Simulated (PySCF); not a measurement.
Gas-phase reaction: HBO2 + 2 HO2 ⇌ B(OH)3 + 3 O

Method: PySCF energies plus ideal-gas RRHO corrections (1 bar). † marks an energy on the PBE0/def2-TZVP geometry and frequencies; other levels use their own. CCSD(T) freezes the core. 6-31G* has spherical d functions here. Open shells (unrestricted): HO2 (multiplicity 2), O (multiplicity 3, electronic degeneracy 9); the rest are closed-shell singlets. Spin-orbit splitting is ignored; it lowers the true energy and changes the entropy of O. B3LYP is the form with VWN-RPA correlation. CCSD(T) isn't extrapolated to the basis-set limit; its ΔH°(298 K) is 172.1 kJ in def2-SVP and 217.4 kJ in def2-TZVPP. The harmonic model lacks anharmonicity and excited electronic states, which grow with temperature; levels with a mode under 35 cm⁻¹ are left out. Internal rotation in B(OH)3 is treated as a harmonic vibration of one conformer, which makes the entropy rough.

ΔH° and ΔS° at 298 K: B3LYP/6-31G* 311 kJ, 54 J/K; BLYP/def2-TZVP† 408 kJ, 55 J/K; CCSD(T)/def2-SVP† 172 kJ, 55 J/K.

### Question
With the heat capacities included, give log10 K (1 bar) at 500, 1000, 1400, 1600, 2000 K from B3LYP/6-31G*, BLYP/def2-TZVP†, CCSD(T)/def2-SVP†.

### Answer
| T (K) | B3LYP/6-31G* | BLYP/def2-TZVP† | CCSD(T)/def2-SVP† |
|---|---|---|---|
| 500 | -29.5 | -39.6 | -15.0 |
| 1000 | -12.8 | -17.8 | -5.5 |
| 1400 | -7.9 | -11.4 | -2.6 |
| 1600 | -6.3 | -9.4 | -1.7 |
| 2000 | -4.0 | -6.5 | -0.3 |
